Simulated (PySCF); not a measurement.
Gas-phase reaction: 2 SiH₂ + O₂ → 2 H₂SiO

Method: PySCF energies (xtb for GFN2) plus ideal-gas RRHO corrections (1 bar). † marks an energy on the PBE0/def2-TZVP geometry and frequencies; other levels use their own. MP2 and CCSD(T) freeze the core. Open shells (unrestricted): O₂ (multiplicity 3); the rest are closed-shell singlets. GFN2 has no spin-polarisation term. B3LYP is the form with VWN-RPA correlation. H₂SiO: computed as isolated molecules; such fragments, hydroxides, amides, oligomers or adducts are transient or little studied in the gas. MP2 isn't extrapolated to the basis-set limit. CCSD(T) isn't extrapolated to the basis-set limit. Warning, large T1 diagnostic: H₂SiO (CCSD(T)/def2-SVP†).

```tsv
level	ΔH°(298 K), kJ
B3LYP/def2-TZVP†	-692
BLYP/def2-TZVP†	-689
CCSD(T)/def2-SVP†	…
GFN2-xTB	-1281
HF/def2-TZVP†	-595
M06-2X/def2-TZVP†	…
MP2/def2-TZVPP†	-789
PBE/def2-SVP	-631
PBE/def2-TZVP†	-691
PBE0/def2-TZVP	…
ωB97X-V/def2-TZVP†	…
```

Q: Fill in the missing entries.

A: 
- CCSD(T)/def2-SVP†, ΔH°(298 K), kJ: -621
- M06-2X/def2-TZVP†, ΔH°(298 K), kJ: -706
- PBE0/def2-TZVP, ΔH°(298 K), kJ: -684
- ωB97X-V/def2-TZVP†, ΔH°(298 K), kJ: -695
